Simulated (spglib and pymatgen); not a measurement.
Sr₂CaWO₆: one structure

```cif
data_Ca2O12Sr4W2
_chemical_formula_sum 'Sr4 Ca2 W2 O12'
_space_group_name_H-M_alt 'P21/c'
_space_group_IT_number 14
_space_group_name_Hall '-P 2ybc'
_cell_length_a 5.83883
_cell_length_b 5.94589
_cell_length_c 10.11936
_cell_angle_alpha 90.000
_cell_angle_beta 124.985
_cell_angle_gamma 90.000
loop_
_space_group_symop_operation_xyz
  'x, y, z'
  '-x, -y, -z'
  '-x, y+1/2, -z+1/2'
  'x, -y+1/2, z+1/2'
loop_
_atom_site_label
_atom_site_type_symbol
_atom_site_symmetry_multiplicity
_atom_site_Wyckoff_symbol
_atom_site_fract_x
_atom_site_fract_y
_atom_site_fract_z
_atom_site_occupancy
Sr1 Sr 4 e 0.24130 0.54163 0.25092 1
Ca1 Ca 2 d 0.50000 0.00000 0.50000 1
W1 W 2 a 0.00000 0.00000 0.00000 1
O1 O 4 e 0.68818 0.47181 0.27287 1
O2 O 4 e 0.22780 0.31183 0.45849 1
O3 O 4 e 0.86489 0.26912 0.04868 1
```

Problem. Treat the ions as point charges Sr +2, Ca +2, W +6, O -2: what are the Madelung potentials and the lattice sum per formula unit?

Solution. Ewald energy -384.34 eV per Sr2CaWO6 (-37083 kJ/mol). Potentials: Sr (4e) -19.86 V, Ca (2d) -24.51 V, W (2a) -59.07 V, O (4e at 0.688, 0.472, 0.273) 23.94 V, O (4e at 0.228, 0.312, 0.458) 23.84 V, O (4e at 0.865, 0.269, 0.049) 23.67 V (zero of potential: the cell average). This is the point-charge term alone, without repulsion, polarisation or covalency.

Structure: Materials Project mp-1105247, relaxed with DFT. Worked out with spglib and pymatgen to 0.01 Å.
